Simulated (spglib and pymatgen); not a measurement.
Total pair distribution g(r) of the ideal crystal, all pairs weighted alike, broadened by a Gaussian of σ = 0.08 Å:

(r (Å), g(r)): (2.0, 0.00); (2.1, 0.11); (2.2, 0.92); (2.3, 1.60); (2.4, 0.58); (2.5, 0.09); (2.6, 0.92); (2.7, 3.78); (2.8, 3.50); (2.9, 0.92); (3.0, 0.93); (3.1, 1.55); (3.2, 1.47); (3.3, 2.37); (3.4, 2.25); (3.5, 0.82); (3.6, 0.11); (3.7, 0.00); (3.8, 0.00); (3.9, 0.03); (4.0, 0.28); (4.1, 0.77); (4.2, 0.70); (4.3, 0.24); (4.4, 0.48); (4.5, 1.16); (4.6, 0.81); (4.7, 0.80); (4.8, 1.44); (4.9, 1.51); (5.0, 1.47); (5.1, 1.94); (5.2, 2.29); (5.3, 1.84); (5.4, 1.22); (5.5, 0.92); (5.6, 0.74); (5.7, 0.77); (5.8, 0.75); (5.9, 0.49); (6.0, 0.26)

Problem. To which candidate does the pair distribution belong?
(A) Hf(FeSi)2, Pbcm (No. 57), a = 7.4303 Å, b = 7.0267 Å, c = 5.0237 Å, α = β = γ = 90.00°
(B) Hf2CuSi4, Cmcm (No. 63), a = 3.6827 Å, b = 32.5429 Å, c = 3.6643 Å, α = β = γ = 90.00°
(C) Hf5Si3N, P6₃/mcm (No. 193), a = b = 7.7872 Å, c = 5.5186 Å, α = β = 90.00°, γ = 120.00°
(D) Hf2Cr4Si5, Ibam (No. 72), a = 7.5143 Å, b = 15.9497 Å, c = 4.8871 Å, α = β = γ = 90.00°

Solution. C, Hf5Si3N, P6₃/mcm (No. 193), a = b = 7.7872 Å, c = 5.5186 Å, α = β = 90.00°, γ = 120.00°

Other candidates: Hf(FeSi)2, DFT-relaxed, Materials Project mp-504741; Hf2CuSi4, DFT-relaxed, Materials Project mp-1104535; Hf2Cr4Si5, DFT-relaxed, Materials Project mp-1212482.

The structure is the DFT-relaxed one (GGA, GGA+U or r2SCAN) of Materials Project entry mp-1212442. Worked out with spglib and pymatgen to 0.01 Å.
